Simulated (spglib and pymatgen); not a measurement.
## Tb$_{2}$Si$_{5}$Rh$_{3}$: a form to analyse

Space group C2/c (No. 15); a = 11.083 Å, b = 11.782 Å, c = 5.668 Å, α = γ = 90.00°, β = 118.21°

```json
[
 {"atom": "Tb", "site": "8f", "symmetry": "1", "x": "0.2674", "y": "0.1337", "z": "0.2613"},
 {"atom": "Si", "site": "8f", "symmetry": "1", "x": "0.1611", "y": "0.1045", "z": "0.6607"},
 {"atom": "Si", "site": "4e", "symmetry": "2", "x": "0.0000", "y": "0.5117", "z": "0.2500"},
 {"atom": "Si", "site": "4e", "symmetry": "2", "x": "0.0000", "y": "0.2241", "z": "0.7500"},
 {"atom": "Si", "site": "4e", "symmetry": "2", "x": "0.0000", "y": "0.2109", "z": "0.2500"},
 {"atom": "Rh", "site": "4e", "symmetry": "2", "x": "0.0000", "y": "0.0023", "z": "0.2500"},
 {"atom": "Rh", "site": "8f", "symmetry": "1", "x": "0.1007", "y": "0.3606", "z": "0.1265"}
]
```

**Question.** List the spots of the zero-order Laue zone for the beam along [110].

**Answer.** one of each Friedel pair, out to 0.64 1/Å (kinematic intensities, thin crystal, no double diffraction; above 0.5 % of the strongest):

```csv
hkl,g (1/Å),d (Å),I (%)
2 -2 0,0.266,3.760,1.9
2 -2 -1,0.268,3.725,1.7
1 -1 1,0.278,3.600,1.5
1 -1 -2,0.373,2.680,4.4
2 -2 1,0.387,2.586,59
2 -2 -2,0.392,2.552,3.2
3 -3 0,0.399,2.506,2.6
002,0.400,2.497,100
3 -3 -2,0.451,2.218,9.6
4 -4 -1,0.496,2.018,2.9
3 -3 1,0.507,1.971,6.3
4 -4 0,0.532,1.880,7.1
2 -2 2,0.556,1.800,1.0
1 -1 -3,0.566,1.767,1.6
5 -5 -1,0.621,1.611,8.0
5 -5 -2,0.639,1.564,1.5
```

Structure: Materials Project mp-12879, relaxed with DFT. Worked out with spglib and pymatgen to 0.01 Å.
